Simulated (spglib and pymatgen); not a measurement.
```cif
data_Al3Nd3Ni3
_chemical_formula_sum 'Nd3 Al3 Ni3'
_space_group_name_H-M_alt 'P-62m'
_space_group_IT_number 189
_space_group_name_Hall 'P -6 -2'
_cell_length_a 7.00672
_cell_length_b 7.00672
_cell_length_c 4.06256
_cell_angle_alpha 90.000
_cell_angle_beta 90.000
_cell_angle_gamma 120.000
loop_
_atom_site_label
_atom_site_type_symbol
_atom_site_symmetry_multiplicity
_atom_site_Wyckoff_symbol
_atom_site_fract_x
_atom_site_fract_y
_atom_site_fract_z
_atom_site_occupancy
Nd1 Nd 3 g 0.58008 0.58008 0.50000 1
Al1 Al 3 f 0.22571 0.22571 0.00000 1
Ni1 Ni 2 c 0.33333 0.66667 0.00000 1
Ni2 Ni 1 b 0.00000 0.00000 0.50000 1
```

Problem. Describe the stacking of atomic layers parallel to (101) and the surface mesh of an ideal cut.

Solution. Surface mesh 7.007 Å × 8.099 Å, angle 115.6°, area 51.17 Å². The stacking repeats (up to a lateral shift) every 3.376 Å. Layers (atoms within 0.1 Å grouped), per mesh:

```
layer  height (Å)  atoms  gap to next (Å)
-----  ----------  -----  ---------------
1            0.00  Nd Ni             0.56
2            0.56     Ni             0.36
3            0.93     Al             0.49
4            1.42     Nd             0.27
5            1.69     Al             0.27
6            1.96     Nd             0.49
7            2.45     Al             0.36
8            2.81     Ni             0.56
```

Structure: Materials Project mp-1078757, relaxed with DFT. Worked out with spglib and pymatgen to 0.01 Å.
